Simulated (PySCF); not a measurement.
Gas-phase reaction: H2SiNH ⇌ N + SiH3

Method: PySCF energies (xtb for GFN2) plus ideal-gas RRHO corrections (1 bar). † marks an energy on the PBE0/def2-TZVP geometry and frequencies; other levels use their own. CCSD(T) freezes the core. 6-31G* has spherical d functions here. Open shells (unrestricted): N (multiplicity 4), SiH3 (multiplicity 2); the rest are closed-shell singlets. GFN2 has no spin-polarisation term. B3LYP is the form with VWN-RPA correlation. H2SiNH: computed as isolated molecules; such fragments, hydroxides, amides, oligomers or adducts are transient or little studied in the gas. CCSD(T) isn't extrapolated to the basis-set limit; its ΔH°(298 K) is 414.7 kJ in def2-SVP and 466.8 kJ in def2-TZVPP. The harmonic model lacks anharmonicity and excited electronic states, which grow with temperature; levels with a mode under 35 cm⁻¹ are left out.

```json
[
 {"level": "B3LYP/6-31G*", "ΔE electronic, kJ": "481", "ΔH°(298 K), kJ": "465", "ΔS°(298 K), J/K": "125", "ΔG°(1000 K), kJ": "337"},
 {"level": "B3LYP/def2-TZVP†", "ΔE electronic, kJ": "514", "ΔH°(298 K), kJ": "497", "ΔS°(298 K), J/K": "125", "ΔG°(1000 K), kJ": "370"},
 {"level": "CCSD(T)/def2-TZVPP†", "ΔE electronic, kJ": "483", "ΔH°(298 K), kJ": "467", "ΔS°(298 K), J/K": "125", "ΔG°(1000 K), kJ": "339"},
 {"level": "GFN2-xTB", "ΔE electronic, kJ": "980", "ΔH°(298 K), kJ": "964", "ΔS°(298 K), J/K": "124", "ΔG°(1000 K), kJ": "837"},
 {"level": "HF/6-31G*", "ΔE electronic, kJ": "156", "ΔH°(298 K), kJ": "138", "ΔS°(298 K), J/K": "125", "ΔG°(1000 K), kJ": "10"},
 {"level": "M06-2X/def2-TZVP†", "ΔE electronic, kJ": "506", "ΔH°(298 K), kJ": "489", "ΔS°(298 K), J/K": "125", "ΔG°(1000 K), kJ": "362"},
 {"level": "PBE/def2-SVP", "ΔE electronic, kJ": "538", "ΔH°(298 K), kJ": "522", "ΔS°(298 K), J/K": "124", "ΔG°(1000 K), kJ": "395"},
 {"level": "PBE/def2-TZVP†", "ΔE electronic, kJ": "551", "ΔH°(298 K), kJ": "535", "ΔS°(298 K), J/K": "125", "ΔG°(1000 K), kJ": "408"},
 {"level": "PBE0/def2-QZVP†", "ΔE electronic, kJ": "509", "ΔH°(298 K), kJ": "492", "ΔS°(298 K), J/K": "125", "ΔG°(1000 K), kJ": "365"},
 {"level": "PBE0/def2-TZVP", "ΔE electronic, kJ": "503", "ΔH°(298 K), kJ": "486", "ΔS°(298 K), J/K": "125", "ΔG°(1000 K), kJ": "359"},
 {"level": "ωB97M-V/def2-TZVP†", "ΔE electronic, kJ": "523", "ΔH°(298 K), kJ": "507", "ΔS°(298 K), J/K": "125", "ΔG°(1000 K), kJ": "379"}
]
```
ΔH° is lowest at HF/6-31G* and highest at GFN2-xTB. No reference value is set beside these.
